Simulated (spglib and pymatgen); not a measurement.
Simulated powder pattern, Cu Kα, λ = 1.54184 Å (kinematic, ideal powder, no thermal factors, no anomalous dispersion; the 14 strongest lines at most, above 1 %, up to 2θ = 90°):

```tsv
2θ (°)	I/Imax (%)
23.86	4.2
33.99	24
38.15	100
41.95	53
55.05	1.1
60.83	12
63.60	23
66.30	28
71.55	14
81.62	7.9
84.09	22
86.55	6.9
```

**Question.** Which structure gives this pattern?
A. TaS2, P6₃/mmc (No. 194), a = b = 3.3390 Å, c = 17.5855 Å, α = β = 90.00°, γ = 120.00°
B. Ta3Sb, Pm-3n (No. 223), a = b = c = 5.2751 Å, α = β = γ = 90.00°
C. InSb, F-43m (No. 216), a = b = c = 6.6332 Å, α = β = γ = 90.00°
D. TaC, Fm-3m (No. 225), a = b = c = 4.4678 Å, α = β = γ = 90.00°

**Answer.** B, Ta3Sb, Pm-3n (No. 223), a = b = c = 5.2751 Å, α = β = γ = 90.00°

Other candidates: InSb, DFT-relaxed, Materials Project mp-20012; TaS2, DFT-relaxed, Materials Project mp-1072086; TaC, DFT-relaxed, Materials Project mp-1086.

Coordinates from mp-541 of the Materials Project (computed, not measured). (spglib and pymatgen; tolerance 0.01 Å.)
